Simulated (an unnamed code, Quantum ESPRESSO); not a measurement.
# Ti2NOF MXene, 1 layer in an electric field, part 3 of 6

Aim: how Ti2NOF MXene, 1 layer screens a field along its normal, and what the field does to its bands.

Quantum ESPRESSO 7.5; plane-wave DFT, PBEsol, GBRV ultrasoft pseudopotentials; geometry and cross-check by the unnamed code with PAW datasets.

So far. Step 3 (Ground state: no field): The run needed 21 iterations to bring the estimated error under 1e-09 Ry; the largest force on any atom, held or free, is 0.32 eV/Å. Step 4 (Potential by pp.x): The vacuum is flat to 0.1 meV/Å, so its level is well defined. Inside the slab the curve depends on the local part of the pseudopotentials; only the vacuum level has a meaning of its own.

## Step 5: Band structure: no field

A bands run reads the converged density and follows the path given under K_POINTS.

File f0.bands.in:

```
&control
  prefix = 'f0.bands'
  outdir = './out'
  pseudo_dir = './pseudo'
  calculation = 'bands'
  tefield = .true.
  dipfield = .true.
/
&system
  ibrav = 0
  nat = 5
  ntyp = 4
  ecutwfc = 40
  ecutrho = 200
  occupations = 'smearing'
  smearing = 'fd'
  degauss = 0.004
  edir = 3
  emaxpos = 0.97
  eopreg = 0.04
  eamp = 0.0
  nbnd = 27
/
&electrons
  conv_thr = 1e-07
  mixing_beta = 0.4
  electron_maxstep = 120
  mixing_mode = 'local-TF'
/
ATOMIC_SPECIES
  F   18.9984  f_pbesol_v1.4.uspp.F.UPF
  Ti  47.8670  ti_pbesol_v1.4.uspp.F.UPF
  N   14.0070  n_pbesol_v1.2.uspp.F.UPF
  O   15.9990  o_pbesol_v1.2.uspp.F.UPF
CELL_PARAMETERS angstrom
  3.00285957785553 -0.00000000000000 -0.00000000000000
  -1.50142978892776 2.60055267842030 0.00000000000000
  -0.00000000000000 -0.00000000000000 21.54411380250000
ATOMIC_POSITIONS crystal
  F   0.333333333333 0.666666666667 0.386786785172
  Ti  0.666666666667 0.333333333333 0.445737268645
  N   0.000000000000 0.000000000000 0.497940031310
  Ti  0.333333333333 0.666666666667 0.556866886110
  O   0.666666666667 0.333333333333 0.600712570563
K_POINTS crystal_b
4
  0.0000000000 0.0000000000 0.0000000000 14
  0.5000000000 0.0000000000 0.0000000000 14
  0.3333333333 0.3333333333 0.0000000000 14
  0.0000000000 0.0000000000 0.0000000000 1
```

Run with:

```
> cp -r out/f0.save out/f0.bands.save
> cp out/f0.xml out/f0.bands.xml
> OMP_NUM_THREADS=1 mpirun -n 4 pw.x -nk 4 -in f0.bands.in > f0.bands.out
```

What it wrote:

```text
[banner, memory and clock lines left out]
Program PWSCF v.7.5 starts

          URL

     Presently no symmetry can be used with electric field

     Atomic positions and unit cell read from directory:
     ./out/f0.bands.save/

     G-vector sticks info

     bravais-lattice index     =            0
     lattice parameter (alat)  =       5.6746  a.u.
     unit-cell volume          =    1135.3399 (a.u.)^3
     number of atoms/cell      =            5
     number of atomic types    =            4
     number of electrons       =        42.00
     number of Kohn-Sham states=           27
     kinetic-energy cutoff     =      40.0000  Ry
     charge density cutoff     =     200.0000  Ry
     Exchange-correlation= SLA  PW   PSX  PSC
                           (   1   4  10   8   0   0   0)

     celldm(1)=   5.674582  celldm(2)=   0.000000  celldm(3)=   0.000000
     celldm(4)=   0.000000  celldm(5)=   0.000000  celldm(6)=   0.000000

     crystal axes: (cart. coord. in units of alat)
               a(1) = (   1.000000  -0.000000  -0.000000 )
               a(2) = (  -0.500000   0.866025   0.000000 )
               a(3) = (  -0.000000  -0.000000   7.174533 )

     reciprocal axes: (cart. coord. in units 2 pi/alat)
               b(1) = (  1.000000  0.577350  0.000000 )
               b(2) = (  0.000000  1.154701  0.000000 )
               b(3) = (  0.000000  0.000000  0.139382 )

     PseudoPot. # 1 for F  read from file:
     ./pseudo/f_pbesol_v1.4.uspp.F.UPF
     Pseudo is Ultrasoft, Zval =  7.0
     Generated by new atomic code, or converted to UPF format
     Using radial grid of  799 points,  4 beta functions with:
                l(1) =   0
                l(2) =   0
                l(3) =   1
                l(4) =   1
     Q(r) pseudized with  8 coefficients,  rinner =    0.950   0.950   0.950

     PseudoPot. # 2 for Ti read from file:
     ./pseudo/ti_pbesol_v1.4.uspp.F.UPF
     Pseudo is Ultrasoft + core correction, Zval = 12.0
     Generated by new atomic code, or converted to UPF format
     Using radial grid of  851 points,  6 beta functions with:
                l(1) =   0
                l(2) =   0
                l(3) =   1
                l(4) =   1
                l(5) =   2
                l(6) =   2
     Q(r) pseudized with  6 coefficients,  rinner =    1.000   1.000   1.000
                                                       1.000   1.000

     PseudoPot. # 3 for N  read from file:
     ./pseudo/n_pbesol_v1.2.uspp.F.UPF
     Pseudo is Ultrasoft + core correction, Zval =  5.0
     Generated by new atomic code, or converted to UPF format
     Using radial grid of  729 points,  4 beta functions with:
                l(1) =   0
                l(2) =   0
                l(3) =   1
                l(4) =   1
     Q(r) pseudized with  8 coefficients,  rinner =    0.900   0.900   0.900

     PseudoPot. # 4 for O  read from file:
     ./pseudo/o_pbesol_v1.2.uspp.F.UPF
     Pseudo is Ultrasoft + core correction, Zval =  6.0
     Generated by new atomic code, or converted to UPF format
     Using radial grid of  737 points,  5 beta functions with:
                l(1) =   0
                l(2) =   0
                l(3) =   1
                l(4) =   1
                l(5) =   2
     Q(r) pseudized with  8 coefficients,  rinner =    0.900   0.900   0.900
                                                       0.900   0.900

     atomic species   valence    mass     pseudopotential
     F                 7.00    18.99840     F ( 1.00)
     Ti               12.00    47.86700     Ti( 1.00)
     N                 5.00    14.00700     N ( 1.00)
     O                 6.00    15.99900     O ( 1.00)

     No symmetry found

   Cartesian axes

     site n.     atom                  positions (alat units)
         1        F      tau(   1) = (  -0.0000000   0.5773503   2.7750144  )
         2        Ti     tau(   2) = (   0.5000000   0.2886751   3.1979565  )
         3        N      tau(   3) = (   0.0000000   0.0000000   3.5724870  )
         4        Ti     tau(   4) = (  -0.0000000   0.5773503   3.9952596  )
         5        O      tau(   5) = (   0.5000000   0.2886751   4.3098319  )

     number of k points=    43  Fermi-Dirac smearing, width (Ry)=  0.0040
                       cart. coord. in units 2pi/alat
        k(    1) = (   0.0000000   0.0000000   0.0000000), wk =   0.0465116
        k(    2) = (   0.0357143   0.0206197   0.0000000), wk =   0.0465116
        k(    3) = (   0.0714286   0.0412393   0.0000000), wk =   0.0465116
        k(    4) = (   0.1071429   0.0618590   0.0000000), wk =   0.0465116
        k(    5) = (   0.1428571   0.0824786   0.0000000), wk =   0.0465116
        k(    6) = (   0.1785714   0.1030983   0.0000000), wk =   0.0465116
        k(    7) = (   0.2142857   0.1237179   0.0000000), wk =   0.0465116
        k(    8) = (   0.2500000   0.1443376   0.0000000), wk =   0.0465116
        k(    9) = (   0.2857143   0.1649572   0.0000000), wk =   0.0465116
        k(   10) = (   0.3214286   0.1855769   0.0000000), wk =   0.0465116
        k(   11) = (   0.3571429   0.2061965   0.0000000), wk =   0.0465116
        k(   12) = (   0.3928571   0.2268162   0.0000000), wk =   0.0465116
        k(   13) = (   0.4285714   0.2474358   0.0000000), wk =   0.0465116
        k(   14) = (   0.4642857   0.2680555   0.0000000), wk =   0.0465116
        k(   15) = (   0.5000000   0.2886751   0.0000000), wk =   0.0465116
        k(   16) = (   0.4880952   0.3092948   0.0000000), wk =   0.0465116
        k(   17) = (   0.4761905   0.3299144   0.0000000), wk =   0.0465116
        k(   18) = (   0.4642857   0.3505341   0.0000000), wk =   0.0465116
        k(   19) = (   0.4523810   0.3711537   0.0000000), wk =   0.0465116
        k(   20) = (   0.4404762   0.3917734   0.0000000), wk =   0.0465116
        k(   21) = (   0.4285714   0.4123930   0.0000000), wk =   0.0465116
        k(   22) = (   0.4166667   0.4330127   0.0000000), wk =   0.0465116
        k(   23) = (   0.4047619   0.4536324   0.0000000), wk =   0.0465116
        k(   24) = (   0.3928571   0.4742520   0.0000000), wk =   0.0465116
        k(   25) = (   0.3809524   0.4948717   0.0000000), wk =   0.0465116
        k(   26) = (   0.3690476   0.5154913   0.0000000), wk =   0.0465116
        k(   27) = (   0.3571429   0.5361110   0.0000000), wk =   0.0465116
        k(   28) = (   0.3452381   0.5567306   0.0000000), wk =   0.0465116
        k(   29) = (   0.3333333   0.5773503   0.0000000), wk =   0.0465116
        k(   30) = (   0.3095238   0.5361110   0.0000000), wk =   0.0465116
        k(   31) = (   0.2857143   0.4948717   0.0000000), wk =   0.0465116
[...]
2.3276   2.3788   2.9140

          k = 0.4524 0.3712 0.0000 (  4870 PWs)   bands (ev):

   -57.3776 -57.3035 -34.1639 -34.0631 -33.7856 -33.7607 -33.6584 -33.6548
   -24.9406 -17.9884 -14.9051  -7.9176  -7.0155  -6.7370  -6.3140  -5.4081
    -4.8888  -4.4151  -3.8663  -3.3688  -0.5534   1.4616   1.7585   2.1010
     2.3035   2.3830   2.9371

          k = 0.4405 0.3918 0.0000 (  4854 PWs)   bands (ev):

   -57.3768 -57.3029 -34.1542 -34.0563 -33.7873 -33.7742 -33.6716 -33.6554
   -24.9379 -17.9805 -14.9008  -7.8779  -7.0023  -6.7716  -6.2832  -5.3979
    -4.9486  -4.5152  -3.8564  -3.3387  -0.4665   1.4773   1.6664   2.0591
     2.2758   2.3894   2.9700

          k = 0.4286 0.4124 0.0000 (  4844 PWs)   bands (ev):

   -57.3758 -57.3021 -34.1425 -34.0483 -33.8027 -33.7764 -33.6871 -33.6560
   -24.9349 -17.9717 -14.8955  -7.8323  -6.9901  -6.8045  -6.2519  -5.3903
    -5.0130  -4.6178  -3.8377  -3.3214  -0.3636   1.4899   1.5687   2.0106
     2.2468   2.3977   3.0117

          k = 0.4167 0.4330 0.0000 (  4856 PWs)   bands (ev):

   -57.3747 -57.3014 -34.1291 -34.0393 -33.8241 -33.7758 -33.7026 -33.6572
   -24.9317 -17.9625 -14.8896  -7.7826  -6.9840  -6.8308  -6.2207  -5.3902
    -5.0794  -4.7107  -3.8162  -3.3154  -0.2461   1.4632   1.4999   1.9600
     2.2178   2.4081   3.0610

          k = 0.4048 0.4536 0.0000 (  4844 PWs)   bands (ev):

   -57.3737 -57.3006 -34.1140 -34.0296 -33.8474 -33.7777 -33.7156 -33.6591
   -24.9284 -17.9534 -14.8830  -7.7306  -6.9917  -6.8433  -6.1894  -5.4054
    -5.1415  -4.7847  -3.7961  -3.3182  -0.1154   1.3625   1.4918   1.9126
     2.1894   2.4205   3.1166

          k = 0.3929 0.4743 0.0000 (  4846 PWs)   bands (ev):

   -57.3726 -57.2998 -34.0975 -34.0196 -33.8717 -33.7849 -33.7231 -33.6616
   -24.9253 -17.9447 -14.8761  -7.6783  -7.0158  -6.8400  -6.1577  -5.4445
    -5.1897  -4.8360  -3.7802  -3.3263   0.0264   1.2609   1.4685   1.8737
     2.1623   2.4347   3.1765

          k = 0.3810 0.4949 0.0000 (  4836 PWs)   bands (ev):

   -57.3716 -57.2991 -34.0799 -34.0098 -33.8961 -33.7971 -33.7245 -33.6646
   -24.9225 -17.9370 -14.8692  -7.6279  -7.0504  -6.8275  -6.1255  -5.5061
    -5.2198  -4.8659  -3.7702  -3.3360   0.1768   1.1615   1.4274   1.8460
     2.1369   2.4496   3.2379

          k = 0.3690 0.5155 0.0000 (  4820 PWs)   bands (ev):

   -57.3708 -57.2985 -34.0615 -34.0009 -33.9200 -33.8112 -33.7222 -33.6681
   -24.9201 -17.9306 -14.8628  -7.5821  -7.0883  -6.8124  -6.0934  -5.5766
    -5.2372  -4.8796  -3.7666  -3.3444   0.3316   1.0661   1.3723   1.8287
     2.1143   2.4635   3.2969

          k = 0.3571 0.5361 0.0000 (  4840 PWs)   bands (ev):

   -57.3701 -57.2980 -34.0434 -33.9937 -33.9423 -33.8238 -33.7184 -33.6716
   -24.9182 -17.9258 -14.8574  -7.5442  -7.1235  -6.7991  -6.0636  -5.6411
    -5.2473  -4.8831  -3.7679  -3.3498   0.4826   0.9782   1.3106   1.8190
     2.0956   2.4750   3.3480

          k = 0.3452 0.5567 0.0000 (  4828 PWs)   bands (ev):

   -57.3696 -57.2977 -34.0278 -33.9880 -33.9616 -33.8324 -33.7150 -33.6745
   -24.9170 -17.9227 -14.8537  -7.5187  -7.1490  -6.7900  -6.0413  -5.6869
    -5.2524  -4.8822  -3.7713  -3.3522   0.6099   0.9083   1.2543   1.8143
     2.0829   2.4825   3.3841

          k = 0.3333 0.5774 0.0000 (  4836 PWs)   bands (ev):

   -57.3695 -57.2976 -34.0212 -33.9825 -33.9731 -33.8353 -33.7136 -33.6757
   -24.9166 -17.9217 -14.8523  -7.5098  -7.1586  -6.7867  -6.0331  -5.7034
    -5.2538  -4.8813  -3.7732  -3.3527   0.6630   0.8833   1.2269   1.8130
     2.0781   2.4851   3.3976

          k = 0.3095 0.5361 0.0000 (  4812 PWs)   bands (ev):

   -57.3702 -57.2981 -34.0368 -33.9984 -33.9412 -33.8249 -33.7199 -33.6707
   -24.9184 -17.9260 -14.8593  -7.5367  -7.1235  -6.8005  -6.0550  -5.6478
    -5.2524  -4.8857  -3.7618  -3.3531   0.5640   0.8368   1.3628   1.8182
     2.1006   2.4748   3.3427

          k = 0.2857 0.4949 0.0000 (  4804 PWs)   bands (ev):

   -57.3725 -57.2997 -34.0545 -34.0130 -33.8988 -33.8008 -33.7345 -33.6602
   -24.9242 -17.9391 -14.8832  -7.5788  -7.0450  -6.8376  -6.0797  -5.5285
    -5.2622  -4.8879  -3.7291  -3.3560   0.4330   0.6944   1.5768   1.8412
     2.1701   2.4477   3.2121

          k = 0.2619 0.4536 0.0000 (  4806 PWs)   bands (ev):

   -57.3766 -57.3027 -34.0600 -34.0192 -33.8586 -33.7741 -33.7477 -33.6492
   -24.9341 -17.9612 -14.9269  -7.5944  -6.9704  -6.8679  -6.0819  -5.4015
    -5.2809  -4.8703  -3.6950  -3.3524   0.3250   0.5365   1.7016   1.8848
     2.2662   2.4116   3.0653

          k = 0.2381 0.4124 0.0000 (  4832 PWs)   bands (ev):

   -57.3825 -57.3070 -34.0508 -34.0134 -33.8309 -33.7667 -33.7319 -33.6398
   -24.9482 -17.9930 -14.9897  -7.5683  -6.9852  -6.8082  -6.0635  -5.3860
    -5.1874  -4.8392  -3.6837  -3.3241   0.2466   0.3862   1.7632   1.8987
     2.3108   2.3774   2.9501

          k = 0.2143 0.3712 0.0000 (  4852 PWs)   bands (ev):

   -57.3901 -57.3125 -34.0276 -33.9952 -33.8314 -33.7482 -33.7024 -33.6322
   -24.9663 -18.0351 -15.0673  -7.5023  -7.0317  -6.7228  -6.0233  -5.4185
    -5.0253  -4.8138  -3.6968  -3.2647   0.1903   0.2612   1.8025   1.8671
     2.2217   2.3458   2.8982

          k = 0.1905 0.3299 0.0000 (  4844 PWs)   bands (ev):

   -57.3990 -57.3190 -33.9953 -33.9668 -33.8422 -33.7179 -33.6751 -33.6256
   -24.9880 -18.0884 -15.1527  -7.4074  -7.0791  -6.6564  -5.9507  -5.4326
    -4.8549  -4.8049  -3.7113  -3.1837   0.1173   0.2053   1.7544   1.8732
     2.0264   2.3065   2.8806

          k = 0.1667 0.2887 0.0000 (  4864 PWs)   bands (ev):

   -57.4088 -57.3262 -33.9722 -33.9282 -33.8364 -33.6878 -33.6541 -33.6173
   -25.0125 -18.1529 -15.2379  -7.2980  -7.1334  -6.6100  -5.8428  -5.4258
    -4.8196  -4.6785  -3.6996  -3.0948   0.0453   0.2052   1.6164   1.8092
     1.8845   2.2932   2.8516

          k = 0.1429 0.2474 0.0000 (  4855 PWs)   bands (ev):

   -57.4189 -57.3338 -33.9759 -33.8779 -33.8010 -33.6610 -33.6429 -33.6037
   -25.0390 -18.2270 -15.3158  -7.2360  -7.1476  -6.5747  -5.7221  -5.4026
    -4.8442  -4.5008  -3.6402  -3.0139   0.0065   0.2317   1.3740   1.6822
     1.8509   2.3174   2.7978

          k = 0.1190 0.2062 0.0000 (  4863 PWs)   bands (ev):

   -57.4289 -57.3412 -33.9942 -33.8242 -33.7478 -33.6393 -33.6366 -33.5874
   -25.0659 -18.3070 -15.3820  -7.3125  -7.0298  -6.5481  -5.6287  -5.3639
    -4.8764  -4.2994  -3.5290  -2.9591   0.0054   0.2771   1.1174   1.6006
     1.7821   2.3540   2.7223

          k = 0.0952 0.1650 0.0000 (  4851 PWs)   bands (ev):

   -57.4380 -57.3482 -34.0155 -33.7747 -33.6912 -33.6330 -33.6185 -33.5725
   -25.0918 -18.3871 -15.4342  -7.4036  -6.8966  -6.5316  -5.5927  -5.3062
    -4.9135  -4.0555  -3.3859  -2.9439   0.0366   0.3259   0.9134   1.5341
     1.6937   2.3659   2.6341

          k = 0.0714 0.1237 0.0000 (  4865 PWs)   bands (ev):

   -57.4458 -57.3541 -34.0349 -33.7365 -33.6428 -33.6219 -33.6012 -33.5608
   -25.1147 -18.4602 -15.4725  -7.4878  -6.7652  -6.5245  -5.6131  -5.2268
    -4.9537  -3.7844  -3.2413  -2.9684   0.0892   0.3439   0.7939   1.4819
     1.6022   2.3295   2.5683

          k = 0.0476 0.0825 0.0000 (  4861 PWs)   bands (ev):

   -57.4518 -57.3586 -34.0500 -33.7140 -33.6152 -33.6046 -33.5787 -33.5528
   -25.1327 -18.5188 -15.4983  -7.5549  -6.6471  -6.5238  -5.6661  -5.1354
    -4.9910  -3.5387  -3.1221  -3.0108   0.1517   0.3091   0.7525   1.4528
     1.5253   2.2722   2.5442

          k = 0.0238 0.0412 0.0000 (  4843 PWs)   bands (ev):

   -57.4555 -57.3615 -34.0595 -33.7043 -33.5991 -33.5955 -33.5559 -33.5485
   -25.1442 -18.5568 -15.5131  -7.5980  -6.5599  -6.5255  -5.7204  -5.0581
    -5.0175  -3.3889  -3.0455  -3.0278   0.2082   0.2565   0.7387   1.4501
     1.4734   2.2291   2.5460

          k = 0.0000 0.0000 0.0000 (  4869 PWs)   bands (ev):

   -57.4568 -57.3625 -34.0628 -33.7017 -33.5930 -33.5930 -33.5472 -33.5472
   -25.1482 -18.5699 -15.5179  -7.6129  -6.5265  -6.5265  -5.7438  -5.0271
    -5.0271  -3.3511  -3.0195  -3.0195   0.2327   0.2327   0.7321   1.4545
     1.4545   2.2126   2.5525

     XML data file, pseudopotentials, collected wavefunctions

[key lines of the parts left out:]
Dipole field         -0.0013 Ry au,
```

Numbers from this step:

| Quantity | Value |
| --- | --- |
| valence top, on the run's zero | 0.6630 eV |

Band numbers count within the set of bands kept for display. Electronic bands along the path, in eV, zero at the Fermi level; # counts the bands kept:

```csv
point,#7,#8,#9,#10,#11,#12,#13,#14
Γ,-3.64,-3.31,-3.31,-0.05,-0.05,0.45,1.17,1.17
halfway,-4.72,-3.81,-3.40,-0.68,0.70,0.71,1.31,1.62
M,-4.53,-4.05,-3.83,-1.00,1.14,1.68,1.88,2.07
halfway,-5.00,-4.10,-3.60,-0.53,1.18,1.21,1.67,1.93
K,-5.17,-4.06,-3.64,0.38,0.60,0.94,1.53,1.79
halfway,-4.97,-3.99,-3.38,-0.24,-0.08,1.33,1.52,1.60
Γ,-3.64,-3.31,-3.31,-0.05,-0.05,0.45,1.17,1.17
```

By band count these two levels touch or overlap: there is no gap, and they are no band edges.

## Step 6: Ground state: field 0.1 V/Å

eamp is the field in Hartree atomic units (1 a.u. = 51.42 V/Å). With dipfield on, it is the field in the vacuum beside an isolated sheet. The run starts from the density of the one before.

File f1.in:

```
&control
  prefix = 'f1'
  outdir = './out'
  pseudo_dir = './pseudo'
  calculation = 'scf'
  tprnfor = .true.
  tefield = .true.
  dipfield = .true.
/
&system
  ibrav = 0
  nat = 5
  ntyp = 4
  ecutwfc = 40
  ecutrho = 200
  occupations = 'smearing'
  smearing = 'fd'
  degauss = 0.004
  edir = 3
  emaxpos = 0.97
  eopreg = 0.04
  eamp = 0.00194469
/
&electrons
  conv_thr = 1e-09
  mixing_beta = 0.4
  electron_maxstep = 120
  mixing_mode = 'plain'
  startingpot = 'file'
/
ATOMIC_SPECIES
  F   18.9984  f_pbesol_v1.4.uspp.F.UPF
  Ti  47.8670  ti_pbesol_v1.4.uspp.F.UPF
  N   14.0070  n_pbesol_v1.2.uspp.F.UPF
  O   15.9990  o_pbesol_v1.2.uspp.F.UPF
CELL_PARAMETERS angstrom
  3.00285957785553 -0.00000000000000 -0.00000000000000
  -1.50142978892776 2.60055267842030 0.00000000000000
  -0.00000000000000 -0.00000000000000 21.54411380250000
ATOMIC_POSITIONS crystal
  F   0.333333333333 0.666666666667 0.386786785172
  Ti  0.666666666667 0.333333333333 0.445737268645
  N   0.000000000000 0.000000000000 0.497940031310
  Ti  0.333333333333 0.666666666667 0.556866886110
  O   0.666666666667 0.333333333333 0.600712570563
K_POINTS automatic
  12 12 1 0 0 0
```

Run with:

```
> cp -r out/f0.save out/f1.save
> OMP_NUM_THREADS=1 mpirun -n 4 pw.x -nk 4 -in f1.in > f1.out
```

What it wrote:

```text
[banner, memory and clock lines left out]
Program PWSCF v.7.5 starts
[...]
number of electrons       =        42.00
     number of Kohn-Sham states=           25
     kinetic-energy cutoff     =      40.0000  Ry
     charge density cutoff     =     200.0000  Ry
[...]
number of k points=    74  Fermi-Dirac smearing, width (Ry)=  0.0040
[...]
Dense  grid:    54177 G-vectors     FFT dimensions: (  25,  25, 192)
[...]
The initial density is read from file :
[...]
negative rho (up, down):  4.240E-03 0.000E+00
[...]
Starting wfcs are   32 randomized atomic wfcs
[...]
negative rho (up, down):  4.337E-03 0.000E+00
[...]
estimated scf accuracy    <       0.03330276 Ry
[...]
negative rho (up, down):  4.207E-03 0.000E+00
[...]
estimated scf accuracy    <       2.63869300 Ry
[...]
negative rho (up, down):  4.217E-03 0.000E+00
[...]
estimated scf accuracy    <       0.00097826 Ry
[...]
negative rho (up, down):  4.226E-03 0.000E+00
[...]
estimated scf accuracy    <       0.00005526 Ry
[...]
negative rho (up, down):  4.231E-03 0.000E+00
[...]
estimated scf accuracy    <       0.00000248 Ry
[...]
negative rho (up, down):  4.236E-03 0.000E+00
[...]
estimated scf accuracy    <       0.00000054 Ry
[...]
negative rho (up, down):  4.239E-03 0.000E+00
[...]
estimated scf accuracy    <       0.00000070 Ry
[...]
negative rho (up, down):  4.241E-03 0.000E+00
[...]
estimated scf accuracy    <       0.00000003 Ry
[...]
negative rho (up, down):  4.242E-03 0.000E+00
[...]
estimated scf accuracy    <       0.00000002 Ry
[...]
negative rho (up, down):  4.244E-03 0.000E+00
[...]
Computed dipole along edir(3) :
        Dipole               -0.0776 Ry au,         -0.1974 Debye
        Dipole field         -0.0009 Ry au,
        E field amplitude [Ha a.u.]:  1.9447E-03
        Potential amp.        0.2192 Ry
        Total length         39.0840 bohr
[...]
the Fermi energy is     0.3069 ev
!    total energy              =    -339.74820812 Ry
     estimated scf accuracy    <          4.8E-10 Ry
     smearing contrib. (-TS)   =      -0.00169820 Ry
     internal energy E=F+TS    =    -339.74650992 Ry
[...]
one-electron contribution =   -3033.57119121 Ry
     hartree contribution      =    1519.02951559 Ry
     xc contribution           =     -57.63369638 Ry
     ewald contribution        =    1232.42849336 Ry
     electric field correction =       0.00036873 Ry
     convergence has been achieved in  10 iterations
     negative rho (up, down):  4.244E-03 0.000E+00
[...]
Total force =     0.017938     Total SCF correction =     0.000113
[...]
```

Read from the output:

| Quantity | Value |
| --- | --- |
| free energy | -4622.5099 eV |
| energy at zero smearing | -4622.4983 eV |
| Fermi energy | 0.3069 eV |
| dipole along the normal | -0.04110 e·Å |
| valence top, on the run's zero | 0.6813 eV |
| conduction bottom, on the run's zero | 0.2252 eV |

By band count these two levels touch or overlap: there is no gap, and they are no band edges.

The dipole goes from -0.0639 to -0.0411 e Å, 0.2282 e Å per V/Å.

(Part 3 of 6 ends here.)

[Logs are printed without paths, hosts, clocks, repeated set-up lines and the standing remarks that a program may print on its own settings, such as how far it seeks lower states.]

[Hosts, paths, dates, database ids (printed as entryN), source tags and the programs' standing remarks are cut or masked in the printed files.]

[Maps of the electrostatic potential energy from the unnamed code leave out the sawtooth potential of an applied field or a dipole correction, so their vacuum need not be flat; planar profiles and work functions include it.]
